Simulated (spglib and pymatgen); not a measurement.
An unreduced description of a crystal follows.

```yaml
crystal:
  lattice:
    - [-8.39957, 1.10440, 6.60289]
    - [11.82733, 3.31510, -2.98162]
    - [-12.47723, 1.03118, 1.42792]
  atoms:
    - { symbol: Hg, position: [0.14738, 0.01375, 0.36154] }
    - { symbol: Hg, position: [0.02070, 0.71091, 0.34884] }
    - { symbol: Hg, position: [0.85724, 0.71091, 0.84884] }
    - { symbol: Hg, position: [0.31084, 0.01375, 0.86154] }
    - { symbol: N, position: [0.35964, 0.51564, 0.52829] }
    - { symbol: N, position: [0.39922, 0.20902, 0.68209] }
    - { symbol: N, position: [0.76886, 0.51564, 0.02829] }
    - { symbol: N, position: [0.80844, 0.20902, 0.18209] }
    - { symbol: O, position: [0.92797, 0.48776, 0.37435] }
    - { symbol: O, position: [0.56199, 0.13879, 0.55064] }
    - { symbol: O, position: [0.76811, 0.13879, 0.05064] }
    - { symbol: O, position: [0.71543, 0.23690, 0.83603] }
    - { symbol: O, position: [0.39997, 0.58587, 0.65974] }
    - { symbol: O, position: [0.24011, 0.23690, 0.33603] }
    - { symbol: O, position: [0.45265, 0.48776, 0.87435] }
    - { symbol: O, position: [0.60609, 0.58587, 0.15974] }
```

### Question
Reduce this cell to its standard setting and name the space group.

### Answer
Monoclinic, point group 2/m, Pearson symbol mP16; the primitive cell holds 16 atoms. Sites, in one of the equivalent choices of origin:

Space group P2₁/c (No. 14); a = 4.6612 Å, b = 10.7411 Å, c = 6.5888 Å, α = γ = 90.00°, β = 109.74°

```csv
atom,site,symmetry,x,y,z
Hg,4e,1,0.1514,0.9183,0.1451
N,4e,1,0.3467,0.2954,0.0198
O,4e,1,0.6254,0.2623,0.1063
O,4e,1,0.2765,0.3969,0.0810
```

The structure is the DFT-relaxed one (GGA, GGA+U or r2SCAN) of Materials Project entry mp-541067. Analysis: spglib and pymatgen, 0.01 Å.
